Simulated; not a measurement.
## A short convergence ladder for ZnSnP₂ (C2, 8 atoms in the cell)

```xyz
8
Lattice="-2.8379 2.8379 5.6905 2.8379 -2.8379 5.6905 2.8379 2.8379 -5.6905" Properties=species:S:1:pos:R:3 pbc="T T T"
Zn     0.0000     2.8379     2.8952
Zn     0.0000     0.0000     0.0000
Sn     2.8379     0.0000     2.8452
Sn     0.0000     0.0000     5.6905
P      1.2976     1.4189     1.4226
P     -1.4189     1.5403     4.2679
P      1.5403     1.4189     7.1131
P      4.2568     1.2976    -1.4226
```

Base method: PBE (plane waves, PAW).

Base settings: basis.ecutwfc = 420 eV; kpoints.mp_grid.grid = 4 4 4; hamiltonian.xc = pbe; hamiltonian.pseudopotentials = {kind: paw} (the program's default PAW files); scf.occupations.method = fermi_dirac; scf.occupations.width = 0.02 eV.

**The width of Fermi-Dirac smearing**

The mesh stays at the base's, so the ladder's end is converged at best in this setting alone.

Only quantities that move along the ladder and can be compared are tabulated.

| scf.occupations.width | free energy less the last step's (meV/atom) | pressure (GPa) | largest difference of a force vector from the last step's (eV/Å) |
|---|---|---|---|
| 1 eV | -424.52 | 5.35 | 0.571 |
| 0.5 eV | -46.72 | 1.87 | 0.173 |
| 0.2 eV | -1.00 | 1.07 | 0.011 |
| 0.1 eV | 0.00 | 1.01 | 0.000 |

Widest scf.occupations.width that holds the pressure within 1 GPa of the last step, with all finer ones: 0.5 eV; the step before is off by 4.3 GPa.

Widest scf.occupations.width that holds the free energy within 5 meV/atom of the last step, with all finer ones: 0.2 eV; the step before is off by 47 meV/atom.

Widest scf.occupations.width that holds the forces within 0.02 eV/Å: not settled: the last two steps still differ by 0.011 eV/Å, over half the tolerance, so the ladder does not show it.

On the base run: the starting cell comes from a database of computed structures (which also holds hypothetical and non-ambient phases and stackings), without a prior relaxation at this level. Its lattice was rescaled by up to half a per cent. One atom was moved a little off its site on purpose. The program's pressure includes its estimate of the finite-basis (Pulay) stress.

Keys are those of the program.
